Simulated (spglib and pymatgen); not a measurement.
# EuNi₄B in P6/mmm

Space group P6/mmm (No. 191); a = b = 5.0756 Å, c = 6.9046 Å, α = β = 90.00°, γ = 120.00°

```csv
atom,site,symmetry,x,y,z
Eu,1a,6/mmm,0.0000,0.0000,0.0000
Eu,1b,6/mmm,0.0000,0.0000,0.5000
Ni,2c,-6m2,0.3333,0.6667,0.0000
Ni,6i,2mm,0.5000,0.5000,0.2945
B,2d,-6m2,0.3333,0.6667,0.5000
```

Problem. Do the factor-group analysis of the Γ-point phonons.

Solution. Point group 6/mmm, 12 atoms in the primitive cell, 36 modes. Γ = A1g + 3B1g + B2g + 2E1g + 3E2g + 5A2u + B1u + B2u + 6E1u + E2u. Acoustic: A2u + E1u. IR active: 4A2u + 5E1u. Raman active: A1g + 2E1g + 3E2g. Silent: 3B1g + B2g + B1u + B2u + E2u. (Labels as in phonopy's character tables, standard setting.)

Structure: Materials Project mp-1103796, relaxed with DFT. Analysis: spglib and pymatgen, 0.01 Å.
